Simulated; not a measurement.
A self-consistent single point of a (110) slab of Ta (cut from a parent of space group no. 229; 6 atoms in the cell) with the program.

Method of the run: r2SCAN, PAW files made with PBE (plane waves).

```xyz
6
Lattice="3.3916 0.0000 0.0000 0.0000 4.7965 0.0000 0.0000 0.0000 16.6808" Properties=species:S:1:pos:R:3 pbc="T T T"
Ta     0.0000     3.5973     6.0000
Ta     1.6958     1.1991     6.0000
Ta     0.0000     1.1991     8.3404
Ta     1.6958     3.5973     8.3404
Ta     0.0000     3.5973    10.6808
Ta     1.6958     1.1991    10.6808
```

Reference input (self-consistent single point, DFT, PBEsol, plane waves, PAW files made with PBE): basis.ecutwfc = 420 eV; kpoints.mp_grid.grid = 8 6 1; hamiltonian.xc = pbesol; hamiltonian.pseudopotentials = {kind: paw} (the program's default PAW files); scf.occupations.method = gaussian; scf.occupations.width = 0.1 eV; efield.axis = 3; efield.dipole_correction = true. This run's input differs from it in these lines:

Input for the program:
```diff
@@ -14,3 +14,3 @@
 basis:
-  ecutwfc: 420.0 eV
+  ecutwfc: 500.0 eV
 kpoints:
@@ -18,3 +18,3 @@
 hamiltonian:
-  xc: pbesol
+  xc: r2scan
   pseudopotentials: { paw: { folder: ./paw }, kind: paw }
```

The program printed (abridged):

```
SCF iter   1: F=—  HF=-59668.555847 eV  |F-HF|=—  |Δ(HF+E_count)|=         —  Δρ=4.08e-2  dr2=3.67e1  dr2_τ=2.62e-1  ethr=3.10e-3  p=0.000 e·Å  D=9.06e-14 V/Å  ΔV_dip=-0.00 eV  dr2_dipole=7.88e-8  V_vac-E_F(+/−)=6.92/6.92 eV  ⟨swp⟩=9.1  Hψ=4242  notcnv=0
all-band conjugate gradients solve this SCF's bands
efield: sawtooth ramp at fractional position 0.9500 (placed from the atoms, in the widest stretch of the axis that holds none …
   [... lines left out ...]
WARN: efield: at this solve's end the planar-averaged density reaches 9.91e-5 e/Å³ inside the ramp window [0.8901, 0.1099] (bound 1e-5 e/Å³) …
SCF 1 converged in 9 iterations: F = -59665.272713 eV  dr2 = 3.70e-8
Free energy (F): -59665.272713 eV
Internal energy: -59665.234157 eV  (E = F + TS)
E sigma→0 (E₀):  -59665.253435 eV
Entropy (-TS):   -0.038555 eV (-6.426 meV/atom)
Fermi energy:    4.746935 eV
Dipole field:    D = 0.000004 V/Å  (p = 0.000006 e·Å, saw-weighted, corrected)
Work function:   Φ+ = withheld (plateau slope 1.2e-2 eV/Å)   Φ− = 4.8393 eV
Levels:          The Fermi level and band energies are counted from a zero that moves with the ramp; work functions are not
Vacuum region:   at the solve's end the planar-averaged density reaches 9.91e-5 e/Å³ inside the ramp window [0.8901, 0.1099] (bound 1e-5 e/Å³)
--- Forces (eV/Å), atoms counted from 1 ---
  atom   1  Ta     0.00000000     0.00000000     0.96956279
  atom   2  Ta    -0.00000000     0.00000000     0.96956279
  atom   3  Ta    -0.00000000     0.00000000     0.00000210
  atom   4  Ta    -0.00000000     0.00000000     0.00000210
  atom   5  Ta    -0.00000000     0.00000000    -0.96956592
  atom   6  Ta    -0.00000000    -0.00000000    -0.96956592
```

The run converged in 9 iterations. Against the reference run the largest force goes from 1.125 to 0.970 eV/Å.

The starting cell comes from a database of computed structures (which also holds hypothetical and non-ambient phases and stackings), without a prior relaxation at this level. The slab is cut from that crystal, and its faces are unrelaxed. Its lattice was rescaled in the plane by a random factor within 2.5 % of one. Spin polarisation is off.

Cost on one core of a shared machine: roughly 50 s.
